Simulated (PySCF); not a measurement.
Gas-phase reaction: 4 SnH₃Cl → SnCl₄ + 3 SnH₂ + 3 H₂

Method: PySCF energies (xtb for GFN2) plus ideal-gas RRHO corrections (1 bar). † marks an energy on the PBE0/def2-TZVP geometry and frequencies; other levels use their own. All species are closed-shell singlets. Sn: scalar-relativistic def2 core potential, no spin-orbit coupling. SnH₃Cl, SnH₂: computed as isolated molecules; such fragments, hydroxides, amides, oligomers or adducts are transient or little studied in the gas. The harmonic model lacks anharmonicity and excited electronic states, which grow with temperature; levels with a mode under 35 cm⁻¹ are left out. Soft modes under 120 cm⁻¹ make the harmonic entropy rough for SnCl₄.

ΔH° and ΔS° at 298 K: GFN2-xTB -19 kJ, 353 J/K; M06-2X/def2-TZVP† 265 kJ, 343 J/K; PBE/def2-SVP 262 kJ, 346 J/K.

Q: With the heat capacities included, give log10 K (1 bar) at 500, 600, 800, 1200, 1800 K from GFN2-xTB, M06-2X/def2-TZVP†, PBE/def2-SVP.

A: 
| T (K) | GFN2-xTB | M06-2X/def2-TZVP† | PBE/def2-SVP |
|---|---|---|---|
| 500 | 20.6 | -9.5 | -9.1 |
| 600 | 20.4 | -4.8 | -4.4 |
| 800 | 20.1 | 1.1 | 1.4 |
| 1200 | 19.6 | 6.9 | 7.1 |
| 1800 | 19.0 | 10.6 | 10.7 |
